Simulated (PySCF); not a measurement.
Gas-phase reaction: 2 SnF3 + H2 = 2 SnF2 + 2 HF

Computed with PySCF and rigid-rotor harmonic-oscillator thermochemistry at 1 bar. † marks an energy on the PBE0/def2-TZVP geometry and frequencies; other levels use their own. MP2 and CCSD(T) freeze the core. Open shells (unrestricted): SnF3 (multiplicity 2); the rest are closed-shell singlets. Sn: scalar-relativistic def2 core potential, no spin-orbit coupling. SnF3: computed as isolated molecules; such fragments, hydroxides, amides, oligomers or adducts are transient or little studied in the gas. MP2 isn't extrapolated to the basis-set limit; its ΔH°(298 K) is -146.6 kJ in def2-SVP and -214.5 kJ in def2-TZVPP. CCSD(T) isn't extrapolated to the basis-set limit; its ΔH°(298 K) is -177.7 kJ in def2-SVP and -198.4 kJ in def2-TZVPP. The harmonic model lacks anharmonicity and excited electronic states, which grow with temperature; levels with a mode under 35 cm⁻¹ are left out.

```
level              ΔE electronic, kJ  ΔH°(298 K), kJ  ΔS°(298 K), J/K  ΔG°(1600 K), kJ
-----------------  -----------------  --------------  ---------------  ---------------
CCSD(T)/def2-SVP†               -191            -178              149             -394
M06-2X/def2-TZVP†               -136            -123              149             -340
MP2/def2-SVP†                   -160            -147              149             -363
MP2/def2-TZVPP†                 -228            -215              149             -431
PBE0/def2-QZVP†                 -195            -182              149             -398
PBE0/def2-TZVP                  -186            -173              149             -389
r2SCAN/def2-TZVP†               -144            -131              149             -348
```
ΔH° is lowest at MP2/def2-TZVPP† and highest at M06-2X/def2-TZVP†. No reference value is set beside these.
